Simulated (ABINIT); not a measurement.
**Sensitivity of a calculation on CoPt (P4/mmm, 2 atoms in the cell) to its settings**

```yaml
crystal:
  lattice:
    - [2.67036, 0.00000, 0.00000]
    - [0.00000, 2.67036, 0.00000]
    - [0.00000, 0.00000, 3.71479]
  atoms:
    - { symbol: Co, position: [0.00000, 0.00000, 0.00000], spin: 3.0 }
    - { symbol: Pt, position: [0.50000, 0.50000, 0.50000], spin: 1.0 }
```
(The spins are starting values, not results.)

Base run A: PBE, norm-conserving pseudopotentials (PseudoDojo nc-sr-05 PBE standard) in ABINIT, self-consistent single point.

Its settings: pseudos = [Co.upf, Pt.upf]; ecut = 48 Ha; ixc = 11; nsppol = 2; occopt = 7; tsmear = 0.00999582 Ha; ngkpt = 7 7 5; nshiftk = 1; shiftk = 0.5 0.5 0.5; potentials = PseudoDojo nc-sr-05 PBE standard; nband = 27; kptopt = 1; nstep = 50; tolvrs = 1e-10.

The starting cell comes from a database of computed structures (which also holds hypothetical and non-ambient phases and stackings), without a prior relaxation at this level. Its lattice was rescaled by a random factor within 2.5 % of one. The magnetic order is the one reached from the typed start; others were not searched systematically. In the base run, with a pressure of about 5 GPa the cell is away from its equilibrium volume at this level. Without a gap this mesh is coarse (it stands for a supercell whose shortest vector is 19 Å).

ΔF is the free energy per atom less that of run A. 

| run | change | ΔF (meV/atom) | pressure (GPa) | size of the net moment (μB/atom) |
|---|---|---|---|---|
| A | base | 0.00 | 5.19 | 1.14 |
| B | boxcutmin: default → 2.4495 | 0.00 | 5.19 | 1.14 |
| C | nband: 27 → 22 | 0.00 | 5.19 | 1.14 |
| D | ecut: 48 Ha → 38 Ha | 70.6 | -5.33 | 1.14 |
| E | parallel starting moments (0.75 0 μB); nband: 27 → 24 | 157.7 | -2.27 | 0.00 |
| F | tsmear: 0.00999582 Ha → 0.00367493 Ha | 17.8 | 5.15 | 1.17 |
| G | lattice scaled by 1.015 | -0.83 | -4.43 | 1.18 |
| H | boxcutmin: default → 1.8 | 0.00 | 5.19 | 1.14 |

Run H against A: The free energy is nearly the same (within 1 meV/atom), the pressure stays at 5.19 GPa and the size of the net moment stays at 1.14 μB/atom.

Run B against A: The free energy stays essentially unchanged (within 1 meV/atom), the pressure stays at 5.19 GPa and the size of the net moment stays at 1.14 μB/atom.

Run F against A: The free energy goes up by 17.8 meV/atom, the pressure stays near 5.15 GPa while the zz stress (positive for compression) goes from 3.62 to 4.06 GPa and the size of the net moment moves little (1.14 to 1.17 μB/atom).

Runs E lost their moments and ended non-magnetic.
